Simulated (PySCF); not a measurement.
Gas-phase reaction: Sn(OH)₂ + H₂O₂ → SnH₄ + 2 O₂

Energies from PySCF (xtb for GFN2), thermal terms from the rigid-rotor harmonic-oscillator model, ideal gas at 1 bar. † marks an energy on the PBE0/def2-TZVP geometry and frequencies; other levels use their own. CCSD(T) freezes the core. Open shells (unrestricted): O₂ (multiplicity 3); the rest are closed-shell singlets. GFN2 has no spin-polarisation term. B3LYP is the form with VWN-RPA correlation. Sn: scalar-relativistic def2 core potential, no spin-orbit coupling. Sn(OH)₂: computed as isolated molecules; such fragments, hydroxides, amides, oligomers or adducts are transient or little studied in the gas. CCSD(T) isn't extrapolated to the basis-set limit. Warning, point group unlike the PBE0 one: H₂O₂ (GFN2-xTB).

| level | ΔH°(298 K), kJ |
|---|---|
| B3LYP/def2-TZVP† | 606 |
| CCSD(T)/def2-TZVPP† | ___ |
| GFN2-xTB | 1184 |
| PBE/def2-SVP | ___ |
| PBE/def2-TZVP† | 595 |
| ωB97M-V/def2-TZVP† | ___ |

Task: Some entries are withheld; supply them.

Result: 
- CCSD(T)/def2-TZVPP†, ΔH°(298 K), kJ: 636
- PBE/def2-SVP, ΔH°(298 K), kJ: 528
- ωB97M-V/def2-TZVP†, ΔH°(298 K), kJ: 627
